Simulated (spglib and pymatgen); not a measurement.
```
CELL_PARAMETERS angstrom
     -1.96537     1.96537     6.24807
      1.96537    -1.96537     6.24807
      1.96537     1.96537    -6.24807
ATOMIC_POSITIONS crystal
  Tb 0.66241 0.66241 0.00000
  Tb 0.33759 0.33759 0.00000
  Te 0.00000 0.00000 0.00000
  O  0.75000 0.25000 0.50000
  O  0.25000 0.75000 0.50000
```

Give it as an XYZ file.


```xyz
5
Lattice="-1.9654 1.9654 6.2481 1.9654 -1.9654 6.2481 1.9654 1.9654 -6.2481" Properties=species:S:1:pos:R:3 pbc="T T T"
Tb     0.0000     0.0000     8.2776
Tb     0.0000     0.0000     4.2186
Te     0.0000     0.0000     0.0000
O      0.0000     1.9654     3.1240
O      1.9654     0.0000     3.1240
```

Coordinates from mp-16036 of the Materials Project (computed, not measured). (spglib and pymatgen; tolerance 0.01 Å.)
